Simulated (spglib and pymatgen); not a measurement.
Space group C2/m (No. 12); a = 6.657 Å, b = 6.321 Å, c = 3.473 Å, α = 90.00°, β = 98.07°, γ = 90.00°

| atom | site | symmetry | x | y | z |
|---|---|---|---|---|---|
| Li | 2a | 2/m | 0.0000 | 0.0000 | 0.0000 |
| Ag | 2d | 2/m | 0.0000 | 0.5000 | 0.5000 |
| F | 4i | m | 0.2899 | 0.0000 | 0.0557 |
| F | 4h | 2 | 0.5000 | 0.3054 | 0.5000 |

What layers does a cut along (010) meet, and what is the surface unit cell?

Surface mesh 3.473 Å × 6.657 Å, angle 98.1°, area 22.89 Å². The stacking repeats (up to a lateral shift) every 3.160 Å. Layers (atoms within 0.1 Å grouped), per mesh:

```tsv
layer	height (Å)	atoms	gap to next (Å)
1	0.00	Ag F2 Li	1.23
2	1.23	F	0.70
3	1.93	F	1.23
```

Coordinates from mp-861245 of the Materials Project (computed, not measured). By spglib and pymatgen, symprec 0.01 Å.
